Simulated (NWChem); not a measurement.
System meant: CH4F2SSi; SMILES C[Si](F)(F)S

The following NWChem deck was run.

```
start job
memory heap 200 mb stack 900 mb global 1100 mb
geometry units angstroms noautoz
  C     -1.674769     1.116152     0.000000
  Si     0.015395     0.354666     0.000000
  F      0.881446     0.861926     1.288310
  F      0.881446     0.861926    -1.288310
  S     -0.127837    -1.776323     0.000000
  H     -2.243066     0.807521     0.899762
  H     -1.593486     2.221710     0.000000
  H     -2.243066     0.807521    -0.899762
  H      1.224993    -1.943526     0.000000
end
basis spherical
  * library def2-svp
end
dft
  xc pbe0
  iterations 4
  mulliken
end
task dft energy
```

End of the output:

```
    Atom       Charge   Shell Charges
 -----------   ------   -------------------------------------------------------
    1 C    6     6.28   1.96  0.59  0.34  1.89  1.44  0.04
    2 Si  14    13.47   2.00  1.92  0.63  0.28  5.81  1.18  0.88  0.77
    3 F    9     9.21   1.98  1.02  0.77  3.21  2.23  0.01
    4 F    9     9.21   1.98  1.02  0.77  3.21  2.23  0.01
    5 S   16    16.01   2.00  1.95  0.98  0.68  5.81  1.90  2.63  0.05
    6 H    1     0.94   0.62  0.26  0.07
    7 H    1     0.94   0.61  0.26  0.07
    8 H    1     0.94   0.62  0.26  0.07
    9 H    1     0.99   0.60  0.31  0.08

 center of mass
 --------------
 x =   0.10852608 y =   0.00411124 z =   0.00000000

 moments of inertia (a.u.)
 ------------------
         794.839274457437           0.000000000000           0.000000000000
           0.000000000000         507.785306039150           0.000000000000
           0.000000000000           0.000000000000         840.552264254410

     Multipole analysis of the density
     ---------------------------------

     L   x y z        total         alpha         beta         nuclear
     -   - - -        -----         -----         ----         -------
     0   0 0 0      0.000000    -29.000000    -29.000000     58.000000

     1   1 0 0     -0.531881     -0.265940     -0.265940     -0.000000
     1   0 1 0     -0.050264     -0.025132     -0.025132     -0.000000
     1   0 0 1     -0.000000     -0.000000     -0.000000      0.000000

     2   2 0 0    -29.388872    -96.152814    -96.152814    162.916756
     2   1 1 0     -3.674549      7.660646      7.660646    -18.995841
     2   1 0 1      0.000000      0.000000      0.000000      0.000000
     2   0 2 0    -31.901037   -163.526213   -163.526213    295.151389
     2   0 1 1      0.000000      0.000000      0.000000      0.000000
     2   0 0 2    -34.492216    -73.480570    -73.480570    112.468925

 ------------------------------------------------------------------------
 dft energy failed                                                                                  0
 ------------------------------------------------------------------------
 ------------------------------------------------------------------------
  current input line :
    22: task dft energy
 ------------------------------------------------------------------------
 ------------------------------------------------------------------------
 This type of error is most commonly associated with calculations not reaching convergence criteria
 ------------------------------------------------------------------------
 For more information see the NWChem manual at https://nwchemgit.github.io

0:dft energy failed:Received an Error in Communication
```

**Question.** What is wrong, and how is it mended?

**Answer.** The run did not converge; its last values are not results. Cause: the SCF was allowed too few iterations. This input runs:
```
start job
memory heap 200 mb stack 900 mb global 1100 mb
geometry units angstroms noautoz
  C     -1.674769     1.116152     0.000000
  Si     0.015395     0.354666     0.000000
  F      0.881446     0.861926     1.288310
  F      0.881446     0.861926    -1.288310
  S     -0.127837    -1.776323     0.000000
  H     -2.243066     0.807521     0.899762
  H     -1.593486     2.221710     0.000000
  H     -2.243066     0.807521    -0.899762
  H      1.224993    -1.943526     0.000000
end
basis spherical
  * library def2-svp
end
dft
  xc pbe0
  iterations 150
  mulliken
end
task dft energy
```
It converges to -927.15282 Ha (PBE0/def2-SVP).
